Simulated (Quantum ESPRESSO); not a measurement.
Cs$_{2}$KGaF$_{6}$, space group Fm-3m (No. 225):

```yaml
crystal:
  lattice:
    - [0.00000, 4.57862, 4.57862]
    - [4.57862, 0.00000, 4.57862]
    - [4.57862, 4.57862, 0.00000]
  atoms:
    - { symbol: K, position: [0.50000, 0.50000, 0.50000] }
    - { symbol: Cs, position: [0.25000, 0.25000, 0.25000] }
    - { symbol: Cs, position: [0.75000, 0.75000, 0.75000] }
    - { symbol: Ga, position: [0.00000, 0.00000, 0.00000] }
    - { symbol: F, position: [0.21189, 0.78811, 0.78811] }
    - { symbol: F, position: [0.78811, 0.21189, 0.21189] }
    - { symbol: F, position: [0.78811, 0.21189, 0.78811] }
    - { symbol: F, position: [0.21189, 0.78811, 0.21189] }
    - { symbol: F, position: [0.78811, 0.78811, 0.21189] }
    - { symbol: F, position: [0.21189, 0.21189, 0.78811] }
```
Geometry: a computed entry of the Materials Project; it was not checked against measured cells. It is Cs2KGaF6 in Fm-3m; whether this form has been observed was not checked. Stability against distortions was not tested.

```
site  Wyckoff letter  site symmetry
----  --------------  -------------
K                  b           m-3m
Cs                 c           -43m
Ga                 a           m-3m
F                  e            4mm
```

Cores are frozen. Against all-electron runs on small test molecules, this scheme's |Vzz| missed by −6 to +4 % (−29 % in KF) on F.

Task: Where does symmetry force the field gradient to vanish or to be axial, and what does the PAW reconstruction of the field gradient on a scalar-relativistic PBE ground state (a modified build of Quantum ESPRESSO, JTH datasets) give?

Result: 
```csv
site,by symmetry,Vzz (a.u.),η_Q
K,vanishes (cubic site),0,–
Cs,vanishes (cubic site),0,–
Ga,vanishes (cubic site),0,–
F,"axial, η = 0 (an axis of order 3 or more)",0.934,0.00
```
